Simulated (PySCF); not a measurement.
Input file for PySCF: R-B3LYP/LANL2DZ on CH6GeO (SMILES [CH3][GeH2][OH]), a point of a bond scan (R = 0.962 Å).

```python
from pyscf import gto, scf, dft, mp
from pyscf.data.elements import chemcore

mol = gto.M(
    atom='''
    Ge   -0.09613981    0.34000027    0.08423690
    C     1.65913605   -0.52982776    0.11738673
    O    -1.33293582   -0.80132518   -0.55358227
    H    -0.14480260    1.51236936   -0.90726251
    H    -0.51197680    0.79413728    1.50267661
    H     1.64843342   -1.37892708    0.80094309
    H     2.42394875    0.17363483    0.44922250
    H     1.91366738   -0.88400658   -0.88097738
    H    -1.54412608   -1.50764837    0.06415445
    ''',
    basis='lanl2dz',
    ecp={'Ge': 'lanl2dz'},
    charge=0, spin=0, verbose=3, max_memory=1800)
mf = dft.RKS(mol, xc='b3lyp')
mf.conv_tol = 1e-8
mf.max_cycle = 100
mf.kernel()
if not mf.converged:
    mf = mf.newton().run(mf.mo_coeff, mf.mo_occ)
```

It printed:

```
converged SCF energy = -120.718353966548
```

The run converged.

Cost: very roughly 3 core-seconds.
